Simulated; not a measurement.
## LiSnBr3 (model cell, started as cubic perovskite with Sn in the octahedra): a soft mode frozen in

Aim: this structure of LiSnBr3 (model cell, started as cubic perovskite with Sn in the octahedra) is to be tested for unstable modes, and one is followed downhill.

Main program and level: unnamed code; DFT PBEsol, scalar-relativistic, plane waves, PAW; PAW set soft_1.

The structure was built from a prototype and need not be the compound's stable phase.

In doubt: the program warns that the response may not be converged on this k-mesh (step 2), which bears on dielectric and field responses.

## (1) The structure

The structure is cubic, space group Pm-3m (No. 221). The conventional cell has a = 5.712 Å, b = 5.712 Å, c = 5.712 Å, α = 90.00°, β = 90.00°, γ = 90.00°. Nearest to Li lie 12 Br at 4.04 Å. Sn has 6 Br at 2.86 Å nearest. Nearest to Br lie 2 Sn at 2.86 Å. Farther neighbours and most contacts between anions are not listed.

Coordinates:

```cif
data_structure
_symmetry_space_group_name_H-M 'P 1'
_symmetry_Int_Tables_number 1
_cell_length_a 5.7117
_cell_length_b 5.7117
_cell_length_c 5.7117
_cell_angle_alpha 90.000
_cell_angle_beta 90.000
_cell_angle_gamma 90.000
_cell_volume 186.34
loop_
_atom_site_label
_atom_site_type_symbol
_atom_site_fract_x
_atom_site_fract_y
_atom_site_fract_z
_atom_site_occupancy
Li1 Li 0.00000 0.00000 0.00000 1
Sn2 Sn 0.50000 0.50000 0.50000 1
Br3 Br 0.50000 0.50000 0.00000 1
Br4 Br 0.50000 0.00000 0.50000 1
Br5 Br 0.00000 0.50000 0.50000 1
```

## (2) Phonons on a q mesh

The cell comes from relaxations at this level that are not shown. Stability and thermal properties need the whole zone. Linear response on a 2×2×2 q mesh gives force constants as far as a supercell of that size would.

input.yaml reads:

```yaml
crystal:
  lattice:
    - [5.7117303292, 0.0, 0.0]
    - [0.0, 5.7117303292, 0.0]
    - [0.0, 0.0, 5.7117303292]
  atoms:
    - { symbol: Li, position: [0.0, 0.0, 0.0] }
    - { symbol: Sn, position: [0.5, 0.5, 0.5] }
    - { symbol: Br, position: [0.5, 0.5, 0.0] }
    - { symbol: Br, position: [0.5, 0.0, 0.5] }
    - { symbol: Br, position: [0.0, 0.5, 0.5] }
kpoints:
  mp_grid: { grid: [6, 6, 6] }
hamiltonian:
  xc: pbesol
  pseudopotentials: { kind: paw, paw: { folder: soft_1 }, xc_functional: pbe }
scf:
  occupations: { method: gaussian, width: 0.01 }
output:
  eigenvalues: true
phonons:
  method: dfpt
  qmesh: [2, 2, 2]
  temperatures: { t_max: 1000, t_step: 50 }
  qpath:
    path:
      - [[0.0, 0.0, 0.0], [0.0, 0.5, 0.0], [0.5, 0.5, 0.0], [0.0, 0.0, 0.0], [0.5, 0.5, 0.5], [0.0, 0.5, 0.0]]
      - [[0.5, 0.5, 0.5], [0.5, 0.5, 0.0]]
    npoints: 10
```

On the command line:

```console
> dft run input.yaml --threads 4 --pin off --max-ram 16384MiB --backend cpu --events-out ev --progress --plain --runs-dir out
```

Numbers of over 12 decimals in the logs are rounded to 6 here.

The program printed:

```text
Engine: dft, aarch64-unknown-linux-gnu
Pseudopotentials: kind: paw
Pseudopotential: Li, paw, valence charge 3, recommended cutoff 420 eV (normal), soft_1/Li.paw
Pseudopotential: Sn, paw, valence charge 14, recommended cutoff 420 eV (normal), soft_1/Sn.paw
Pseudopotential: Br, paw, valence charge 7, recommended cutoff 420 eV (normal), soft_1/Br.paw
Functional definition: PBEsol
  exchange = pbesol_x
  correlation = pbesol_c
Crystal: 5 atoms, lattice volume = 186.339 Å³
Basis set: ecut = 420 eV, 3743 PW (Γ), exchange–correlation on 80×80×80 points (8 copies of the dense FFT grid, shifted against one another)
Bands: 24, of which v1, the nominal top of the filled ones, is band 19 counted from 1 (18 counted from 0)
Symmetry: 48 space group operations
k-points: 20 of 216
Non-local potential: Li, projectors of the file, l = 0: 3, l = 1: 2, l = 2: 1
Non-local potential: Sn, projectors of the file, l = 0: 2, l = 1: 2, l = 2: 2, l = 3: 1
Non-local potential: Br, projectors of the file, l = 0: 2, l = 1: 2, l = 2: 2
PAW form: soft (Blöchl's): semilocal exchange-correlation on the pseudo side does not see the compensation charge
PAW frozen core: Sn, regenerated for the run's functional, and the local potential with it (the file was generated under x = pbe(κ = 0.804, μ = 0.219515), c = pbe(β = 0.066725))
PAW frozen core: Br, regenerated for the run's functional, and the local potential with it (the file was generated under x = pbe(κ = 0.804, μ = 0.219515), c = pbe(β = 0.066725))
PAW one-centre angular grid: Li, 110 points (default); XC on 64 Gauss nodes
PAW one-centre angular grid: Sn, 590 points (default); XC on 64 Gauss nodes
PAW one-centre angular grid: Br, 110 points (default); XC on 64 Gauss nodes
Initial density: superposition of atomic densities (chi_scale 0.1, normalization cell), built separately for each of the 2 bonded fragments (scf.initial_density.interfragment_charge_transfer: auto; true builds it for the cell as a whole; a typed value also counts as a typed key of the start: scf.initial_density.chi_scale says what that changes, if anything)
Initial wavefunctions: pseudopotential atomic-orbital guess
Functional: x = pbesol(κ = 0.804, μ = 0.123457), c = pbesol(β = 0.046)
SCF iter   1: F=—  HF=-14366.970054 eV  |F-HF|=—  |Δ(HF+E_count)|=         —  Δρ=2.00e-2  dr2=2.01e0  ethr=3.10e-3  ⟨swp⟩=7.6  Hψ=2666  notcnv=0
preconditioner: auto → LDOS  [insulator: Δε(μ)=0.709 eV  Ē_g=6.717 eV  σ=0.010 eV  W_gap=0.67  n_scr=26 (ndim 8)  ℏωp=12.2 eV  f_vac=0.016  D(μ)=1.43/eV (n_scr^D=6)  ε∞_Penn≈4.3  β→1.0]
SCF iter   2: F=—  HF=-14366.158034 eV  |F-HF|=—  |Δ(HF+E_count)|=   8.12e-1  Δρ=1.14e-2  dr2=1.81e-1  ethr=3.10e-3  ⟨swp⟩=3.1  Hψ=1158  notcnv=0  defer=19
preconditioner: auto → Resta (q_TF=auto, 2.093 Å⁻¹)  ε∞=4.5  [insulator: Δε(μ)=0.134 eV  Ē_g=6.520 eV  σ=0.010 eV  W_gap=1.00  n_scr=26 (ndim 8)  ℏωp=12.2 eV  f_vac=0.221  D(μ)=0.00/eV (n_scr^D=0)  ε∞_Penn≈4.5  β→0.5]
SCF iter   3: F=—  HF=-14366.082191 eV  |F-HF|=—  |Δ(HF+E_count)|=   7.58e-2  Δρ=2.36e-3  dr2=1.41e-2  ethr=4.77e-4  ⟨swp⟩=3.2  Hψ=1131  notcnv=0  defer=19
SCF iter   4: F=—  HF=-14366.087113 eV  |F-HF|=—  |Δ(HF+E_count)|=   4.92e-3  Δρ=8.05e-4  dr2=1.36e-3  ethr=3.72e-5  ⟨swp⟩=2.4  Hψ=732  notcnv=0  defer=19
SCF iter   5: F=—  HF=-14366.088664 eV  |F-HF|=—  |Δ(HF+E_count)|=   1.55e-3  Δρ=1.57e-4  dr2=1.08e-4  ethr=3.57e-6  ⟨swp⟩=2.1  Hψ=757  notcnv=0  defer=19
SCF iter   6: F=—  HF=-14366.088704 eV  |F-HF|=—  |Δ(HF+E_count)|=   3.94e-5  Δρ=5.11e-5  dr2=1.09e-5  ethr=2.85e-7  ⟨swp⟩=3.0  Hψ=894  notcnv=0  defer=19
SCF iter   7: F=—  HF=-14366.088720 eV  |F-HF|=—  |Δ(HF+E_count)|=   1.61e-5  Δρ=1.46e-5  dr2=1.01e-6  ethr=2.88e-8  ⟨swp⟩=2.0  Hψ=677  notcnv=0  defer=19
SCF iter   8: F=—  HF=-14366.088721 eV  |F-HF|=—  |Δ(HF+E_count)|=   1.14e-6  Δρ=3.41e-6  dr2=4.18e-8  ethr=2.65e-9  ⟨swp⟩=2.5  Hψ=769  notcnv=0  defer=19
SCF iter   9: F=—  HF=-14366.088721 eV  |F-HF|=—  |Δ(HF+E_count)|=   1.36e-7  Δρ=4.46e-7  dr2=6.62e-10  ethr=1.10e-10  ⟨swp⟩=2.0  Hψ=716  notcnv=0  defer=19
SCF iter  10: F=-14366.088721 eV  HF=-14366.088721 eV  |F-HF|=5.82e-11  |Δ(HF+E_count)|=   1.40e-9  Δρ=6.13e-8  dr2=7.78e-12  ethr=1.00e-12  ⟨swp⟩=12.4  Hψ=3390  notcnv=0
SCF 1 converged in 10 iterations: F = -14366.088721 eV  dr2 = 7.78e-12
  greatest PAW one-centre occupation: 0.999 electrons in one spin orbital (limit 2), on the Li atom at site 0 (counted from 0), in its partial waves of l = 0
Initial density: read from a saved state, or passed on in memory by an earlier SCF of this step, an earlier step, the calling program or the single point that the run made first
[...]
eigensolver tolerance schedule: the retry pair's looser diagonalisation over-reported the residual by 149098.64 of it (diagonalisation noise at an unbounded share of the residual, at the tolerance the schedule requests for it); recorded, not acted on — ethr = c·dr2/N_el stays at c = 1.0e-1
preconditioner: auto → Resta (q_TF=auto, 2.093 Å⁻¹)  ε∞=4.4  [insulator: Δε(μ)=0.105 eV  Ē_g=6.592 eV  σ=0.010 eV  W_gap=1.00  n_scr=26 (ndim 8)  ℏωp=12.2 eV  f_vac=0.203  D(μ)=0.00/eV (n_scr^D=0)  ε∞_Penn≈4.4]
[...]
SCF 2 converged in 4 iterations: F = -14366.088721 eV  dr2 = 6.28e-12
k-points: 40 of 216 (irreducible under 8 space group operations, time reversal used)
[...]
eigensolver tolerance schedule: the retry pair's looser diagonalisation over-reported the residual by 127073.44 of it (diagonalisation noise at an unbounded share of the residual, at the tolerance the schedule requests for it); recorded, not acted on — ethr = c·dr2/N_el stays at c = 1.0e-1
preconditioner: auto → Resta (q_TF=auto, 2.093 Å⁻¹)  ε∞=4.4  [insulator: Δε(μ)=0.105 eV  Ē_g=6.593 eV  n_scr=26 (ndim 8)  ℏωp=12.2 eV  f_vac=0.203  ε∞_Penn≈4.4]
SCF iter   2: F=—  HF=-14366.088721 eV  |F-HF|=—  |Δ(HF+E_count)|=   1.21e-6  Δρ=3.89e-7  dr2=2.36e-10  ethr=1.18e-12  ⟨swp⟩=4.7  Hψ=2942  notcnv=0  defer=114
SCF iter   3: F=-14366.088721 eV  HF=-14366.088721 eV  |F-HF|=5.64e-11  |Δ(HF+E_count)|=  5.46e-11  Δρ=2.59e-7  dr2=9.37e-11  ethr=1.00e-12  ⟨swp⟩=8.4  Hψ=4109  notcnv=0
SCF 3 converged in 3 iterations: F = -14366.088721 eV  dr2 = 9.37e-11
NSCF: frozen V_eff on 6 k-points
DFPT response loops at Γ: preconditioner auto → none (the input reference at scf.mixing.eps_inf says where Resta's filter doesn't serve); β = 0.50; Broyden in place of MSR1
k-points: 196 of 1728 (irreducible under 8 space group operations, time reversal used)
iter 1 solved again at ethr=5.47e-7 eV; its pass at ethr=3.10e-3 eV (dr2=2.08e-4 eV) is discarded
[...]
NSCF: frozen V_eff on 20 k-points
NSCF: frozen V_eff on 64 k-points
DFPT response loops at q = (0, 0, 0) (fractional): mixed as the last ones told, above
NSCF: frozen V_eff on 128 k-points
DFPT response loops at q = (0, 0, -0.5) (fractional): mixed as the last ones told, above
NSCF: frozen V_eff on 128 k-points
DFPT response loops at q = (0, -0.5, -0.5) (fractional): mixed as the last ones told, above
NSCF: frozen V_eff on 128 k-points
DFPT response loops at q = (-0.5, -0.5, -0.5) (fractional): mixed as the last ones told, above
SCF converged after 10 iterations
Free energy (F): -14366.088721 eV
Harris-Foulkes:  -14366.088721 eV  (|F-HF|=5.82e-11)
Internal energy: -14366.088721 eV  (E = F + TS)
E sigma→0 (E₀):  -14366.088721 eV
Fermi energy:    3.879328 eV
--- Per-component energies (eV) ---
  E_band       = -362.023202
  E_kinetic    = 575.120730
  E_local      = -2872.172427  (includes V_loc(G=0)·N_el)
  E_nonlocal   = 283.481466
  E_hartree    = 1210.947952
  E_xc         = -717.137007
  E_vxc        = -417.219449  (∫ρ·V_xc dr)
  E_paw        = -11123.543568  (= ΣΔE_a)
  E_vpaw       = -353.130063  (= ΣTr[D̂ρ^β])
  E_aug_tail   = 0.000542  (compensation charges beyond the density's cutoff)
  E_ewald      = -1723.348060
  E_core_change = 0.561652  (= ΣΔE_core)
  E_smearing   = -0.000000  (= −TS)
  E_closure    = 0.000000  (closes the sum)
  Σ components = -14366.088721   (vs F -14366.088721, Δ=0.00e0)
--- Band table (eV; the first three rows and the last of 20) ---
  k-point 0: bands = [... 15 lower, 0.2933, 0.3337, 0.3337, 0.3337, 3.9637, 7.9577, 7.9577, 7.9828, ... 1 higher]
  k-point 1: bands = [... 15 lower, 0.2611, 0.3235, 0.3235, 0.3859, 4.1886, 7.1768, 7.6061, 7.6061, ... 1 higher]
  k-point 2: bands = [... 15 lower, 0.1988, 0.3307, 0.3307, 0.9031, 4.7527, 5.9794, 6.3855, 7.3598, ... 1 higher]
  k-point 19: bands = [... 15 lower, 0.8534, 0.8534, 0.8534, 3.8272, 3.9324, 3.9324, 3.9324, 4.7199, ... 1 higher]
--- Phonons (Γ-DFPT): 4 representative perturbations + reference (Σ response iterations 12) ---
  ASR residual: 3.220e-5 → 0.000e0 eV/Å²; symmetrization residual: 1.798e-6 eV/Å²
  ASR residual per site (eV/Å²): 2.36e-5 1.18e-5 3.22e-5 3.22e-5 3.22e-5
  Γ frequencies (cm⁻¹): -163.18 -163.18 -163.18 -29.91 -29.91 -29.91 0.00 0.00 0.00 8.92 8.92 8.92 84.79 84.79 84.79
  Unit cell's response to a homogeneous field, on a k mesh of 12×12×12: 1 representative field direction (Σ response iterations 9)
  ε∞ (high-frequency dielectric tensor):
        9.575383    -0.000000     0.000000
       -0.000000     9.575383     0.000000
        0.000000     0.000000     9.575383
  ε⁰ (static dielectric tensor): not given — the deck does not say what the cell's rigid motions are, and on a molecule in a box or a wire the rigid rotations would enter the sum over the modes at Γ. For a crystal or a slab, whose only rigid motions are the translations, set phonons.rigid_motions: translations.
  Born effective charges Z* (e; rows j = field, columns β = displacement):
    site 0:
         1.39271    0.00000   -0.00000
        -0.00000    1.39271    0.00000
         0.00000    0.00000    1.39271
    site 1:
         5.14921    0.00000    0.00000
        -0.00000    5.14921    0.00000
        -0.00000    0.00000    5.14921
    site 2:
        -0.37612   -0.00000    0.00000
         0.00000   -0.37612    0.00000
        -0.00000    0.00000   -5.78968
    site 3:
        -0.37612    0.00000    0.00000
        -0.00000   -5.78968    0.00000
         0.00000    0.00000   -0.37612
    site 4:
        -5.78968   -0.00000   -0.00000
         0.00000   -0.37612    0.00000
         0.00000    0.00000   -0.37612
  Z* charge neutrality: 4.806e-6 e pre-enforcement
  k-mesh period / interband length: 68.5 Å / 9.40 Å = 7.29 at k = (-0.5000, -0.5000, -0.5000), direct gap 0.108 eV — UNDER 14: by this measure the k-mesh is too coarse for the response
  optical modes at Γ without the LO–TO term, one row a degenerate level:
      ω (cm⁻¹)  modes    IR ((D/Å)²/amu)
       -163.18      3            18.3587
        -29.91      3             0.0000
          8.92      3             4.7349
         84.79      3            40.9896
  optical modes at Γ + LO–TO along q̂ = [1.0000, 0.0000, 0.0000]:
      ω (cm⁻¹)  modes    IR ((D/Å)²/amu)
       -163.18      2            12.2391
       -148.90      1             2.1400
        -29.91      3             0.0000
          8.92      2             3.1566
         25.75      1             0.1408
         84.79      2            27.3264
        166.38      1            19.0802
  optical modes at Γ + LO–TO along q̂ = [0.0000, 1.0000, 0.0000]:
      ω (cm⁻¹)  modes    IR ((D/Å)²/amu)
       -163.18      2            12.2391
       -148.90      1             2.1400
        -29.91      3             0.0000
          8.92      2             3.1566
         25.75      1             0.1408
         84.79      2            27.3264
        166.38      1            19.0802
  optical modes at Γ + LO–TO along q̂ = [0.0000, 0.0000, 1.0000]:
      ω (cm⁻¹)  modes    IR ((D/Å)²/amu)
       -163.18      2            12.2391
       -148.90      1             2.1400
        -29.91      3             0.0000
          8.92      2             3.1566
         25.75      1             0.1408
         84.79      2            27.3264
        166.38      1            19.0802
--- Phonons (arbitrary-q DFPT): 4 irreducible q on the 2×2×2 mesh ---
  q = [0.0000, 0.0000, 0.0000] (star 1, of the zone-centre solve; hermiticity 2.17e-6, symmetrization 6.41e-12): -163.18 -163.18 -163.18 -29.91 -29.91 -29.91 -0.00 0.00 0.00 8.92 8.92 8.92 84.79 84.79 84.79
  q = [0.0000, 0.0000, -0.5000] (star 3, 9 solved perturbations in 504 linear systems a pass and spin channel, the states on 64 of 216 k-point pairs; hermiticity 3.02e-7, symmetrization 2.08e-8): -155.88 -155.88 -28.93 -28.93 -13.46 29.57 30.16 30.16 37.62 37.62 38.84 91.25 91.25 128.90 165.40
  q = [0.0000, -0.5000, -0.5000] (star 3, 9 solved perturbations in 504 linear systems a pass and spin channel, the states on 64 of 216 k-point pairs; hermiticity 4.45e-7, symmetrization 3.17e-9): -147.42 -142.37 -142.37 -49.26 -10.43 -10.43 36.27 43.24 43.24 54.41 93.96 137.48 137.48 148.44 162.93
  q = [-0.5000, -0.5000, -0.5000] (star 1, 4 solved perturbations in 184 linear systems a pass and spin channel, the states on 64 of 216 k-point pairs; hermiticity 1.47e-7, symmetrization 1.38e-8): -160.16 -160.16 -160.16 -49.33 -49.33 -49.33 70.22 70.22 70.22 128.58 128.58 128.58 148.16 148.16 165.90
  sum rule: each row above includes the acoustic sum rule's correction from the zone centre's row sums; it moved no ω² by more than (0.96 cm⁻¹)²
  mesh force constants: q→R imaginary residual 5.86e-18; ASR residual 3.220e-5 → 0.000e0 eV/Å²; symmetrization residual 4.441e-15 eV/Å²
  interpolated dispersion: 63 rows × 15 modes
  density of states and harmonic sums: on the 12×12×12 q-mesh, interpolated from the force constants of a 2×2×2 supercell (with the dipole–dipole term)
  largest difference from the sums on the solved wave vectors: F 5.91e-2 eV, S 6.90e-5 and C_V 1.23e-5 eV/K
  zero-point energy: 0.048960 eV/cell   skipped modes (ω ≤ 0): 495, of them read as no rigid motion or as one in doubt: 492 (5.887e0 modes/cell left out, lowest -163.18 cm⁻¹)   left out of the sums: 3.93e-1 of the cell's modes: C_V's classical limit lies that fraction below 3 k_B per atom; for a crystal, a wire or a layer, F and S can be off by more, and a phonons.interpolated_qmesh denser along its periods is the remedy for the sampling
```

Elapsed: 3.2 min, on 4 threads of Arm Neoverse V2, shared host; peak memory 3.2 GiB.

This step gave:

- gap on the k-mesh: 0.1052 eV
- volume per atom: 37.27 Å³
- sum-rule residual before enforcement: 3.22e-5 eV/Å²
- lowest frequency on the path: -163.2 cm⁻¹
- point group: m-3m
- highest frequency on the path or at a solved wavevector: 168.3 cm⁻¹
- highest optical mode at the zone centre (no LO-TO term): 84.79 cm⁻¹
- lowest optical zone-centre mode: -163.2 cm⁻¹
- lowest mode on the q mesh (acoustic modes at Γ apart): -163.2 cm⁻¹

Frequencies (cm⁻¹) solved at each irreducible wavevector; negative means imaginary. Frequencies by wavevector, by row:

| q in reciprocal lattice units | star | mode 1 | mode 2 | mode 3 | mode 4 | mode 13 | mode 14 | mode 15 |
| --- | --- | --- | --- | --- | --- | --- | --- | --- |
| 0 0 0 | 1 | -163.2 | -163.2 | -163.2 | -29.9 | 84.8 | 84.8 | 84.8 |
| 0 0 -0.5 | 3 | -155.9 | -155.9 | -28.9 | -28.9 | 91.2 | 128.9 | 165.4 |
| 0 -0.5 -0.5 | 3 | -147.4 | -142.4 | -142.4 | -49.3 | 137.5 | 148.4 | 162.9 |
| -0.5 -0.5 -0.5 | 1 | -160.2 | -160.2 | -160.2 | -49.3 | 148.2 | 148.2 | 165.9 |

Interpolated from a 2×2×2 q mesh, with the LO-TO term (at Γ the limit along the path; where Γ stands inside the path, tables give the limit on arrival). Phonon branches along the path, in cm⁻¹:

| point | branch 1 | branch 2 | branch 3 | branch 4 | branch 12 | branch 13 | branch 14 | branch 15 |
| --- | --- | --- | --- | --- | --- | --- | --- | --- |
| Γ | -163 | -163 | -149 | -30 | 26 | 85 | 85 | 166 |
| halfway | -160 | -160 | -106 | -27 | 88 | 88 | 88 | 168 |
| X | -156 | -156 | -29 | -29 | 91 | 91 | 129 | 165 |
| halfway | -152 | -149 | -105 | -41 | 101 | 127 | 133 | 164 |
| M | -147 | -142 | -142 | -49 | 138 | 138 | 148 | 163 |
| halfway | -156 | -139 | -124 | -37 | 90 | 98 | 115 | 165 |
| Γ | -163 | -163 | -149 | -30 | 26 | 85 | 85 | 166 |
| halfway | -146 | -146 | -134 | -39 | 97 | 117 | 117 | 161 |
| R | -160 | -160 | -160 | -49 | 129 | 148 | 148 | 166 |
| halfway | -153 | -150 | -130 | -43 | 120 | 131 | 132 | 163 |
| X | -156 | -156 | -29 | -29 | 91 | 91 | 129 | 165 |
| jump to R | -160 | -160 | -160 | -49 | 129 | 148 | 148 | 166 |
| halfway | -154 | -151 | -151 | -49 | 133 | 133 | 148 | 164 |
| M | -147 | -142 | -142 | -49 | 138 | 138 | 148 | 163 |

Symmetry leaves 4 wavevectors to solve. The lowest mode among them, the acoustic zeros apart, lies at Γ and is imaginary, 163.2i cm⁻¹, so the energy falls along it.

## (3) The mode frozen in, largest atomic shift 0 Å

The mode followed lies at Γ with frequency 163.2i cm⁻¹ and is 3-fold degenerate, the softest among the wavevectors solved. At small amplitude the distorted cell has space group no. 38 by a symmetry search on the positions. The undistorted cell that holds it gives the zero of energy on the same k mesh.

input.yaml, the sections that differ from step 2:

```yaml
output:
  forces: true
  stress: true
  eigenvalues: true
# crystal, kpoints, hamiltonian, scf: as in step 2
# phonons: removed
```

The program printed:

```text
[...]
Crystal: 5 atoms, lattice volume = 186.339 Å³
Basis set: ecut = 420 eV, 3743 PW (Γ), exchange–correlation on 80×80×80 points (8 copies of the dense FFT grid, shifted against one another)
Bands: 24, of which v1, the nominal top of the filled ones, is band 19 counted from 1 (18 counted from 0)
Symmetry: 48 space group operations
[...]
k-points: 20 of 216
[...]
k-point 0: bands = [... 15 lower, 0.2934, 0.3338, 0.3338, 0.3338, 3.9638, 7.9582, 7.9582, 7.9828, ... 1 higher]
  k-point 1: bands = [... 15 lower, 0.2612, 0.3236, 0.3236, 0.3859, 4.1888, 7.1770, 7.6061, 7.6061, ... 1 higher]
  k-point 2: bands = [... 15 lower, 0.1989, 0.3307, 0.3307, 0.9032, 4.7528, 5.9794, 6.3857, 7.3598, ... 1 higher]
  k-point 19: bands = [... 15 lower, 0.8535, 0.8535, 0.8535, 3.8273, 3.9325, 3.9325, 3.9325, 4.7199, ... 1 higher]
[key lines of the parts left out:]
SCF converged after 8 iterations
Free energy (F): -14366.088721 eV
Fermi energy:    3.879348 eV
P = ⅓ Tr σ = 0.0013 GPa (0.013 kbar)
```

Wall time 1.4 s (4 threads); peak memory 0.47 GiB; 5.2 s of CPU time.

Numbers from this step:

* pressure: 0.001282 GPa
* energy from the undistorted cell: 0 meV/atom

The run ends at a pressure of 0.00 GPa.

(Continued in part 2 of 3.)

[Logs are printed without paths, hosts, clocks, repeated set-up lines and the standing remarks that a program may print on its own settings, such as how far it seeks lower states.]

[Hosts, paths, dates, database ids (printed as entryN), source tags and the programs' standing remarks are cut or masked in the printed files.]
